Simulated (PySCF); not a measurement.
Gas-phase reaction: 2 BH₃ + 3 F₂ = 2 BF₃ + 6 H

Computed with PySCF and rigid-rotor harmonic-oscillator thermochemistry at 1 bar. 'Table' is the NASA 1993 thermochemical table (part measured, part estimated). † marks an energy on the PBE0/def2-TZVP geometry and frequencies; other levels use their own. 6-31G* has spherical d functions here. Open shells (unrestricted): H (multiplicity 2); the rest are closed-shell singlets. B3LYP is the form with VWN-RPA correlation. The harmonic model lacks anharmonicity and excited electronic states, which grow with temperature; levels with a mode under 35 cm⁻¹ are left out. The table's entry may be an old estimate for BH₃ (not checked at source).

```tsv
level	ΔH°(298 K), kJ	minus table	ΔG°(1800 K), kJ
table	-1176.7	-	-1659.6
B3LYP/6-31G*	-1097.9	78.8	-1581.9
B3LYP/def2-TZVP†	-1116.5	60.2	-1602.5
BLYP/def2-TZVP†	-1047.0	129.7	-1533.0
M06-2X/def2-TZVP†	-1255.5	-78.8	-1741.4
PBE/def2-SVP	-1185.7	-9.0	-1665.3
PBE/def2-TZVP†	-1117.7	59.0	-1603.7
LDA/def2-TZVP†	-1143.2	33.5	-1629.1
ωB97M-V/def2-TZVP†	-1167.4	9.3	-1653.3
ωB97X-V/def2-TZVP†	-1142.4	34.3	-1628.3
```
